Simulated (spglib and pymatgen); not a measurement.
**PmGe3: a form to analyse**

PmGe3: hexagonal, a = 6.1951 Å, b = 6.1951 Å, c = 5.0526 Å, α = 90.00°, β = 90.00°, γ = 120.00°.

Task: Give the spacings of the planes (2 -1 3) and (-1 3 -1) and the angle between them.

Result: d(2 -1 3) = 1.480 Å, d(-1 3 -1) = 1.882 Å, angle between normals 118.2°; both lie in the zone [-8 -1 5].

Task: Give the spacings of the planes (302) and (-1 1 3) and the angle between them.

Result: d(302) = 1.460 Å, d(-1 1 3) = 1.607 Å, angle between normals 64.6°; both lie in the zone [-2 -11 3].

Task: Give the spacings of the planes (-1 2 1) and (133) and the angle between them.

Result: d(-1 2 1) = 2.641 Å, d(133) = 1.115 Å, angle between normals 36.3°; both lie in the zone [3 4 -5].

The structure is the DFT-relaxed one (GGA, GGA+U or r2SCAN) of Materials Project entry mp-1186581. By spglib and pymatgen, symprec 0.01 Å.
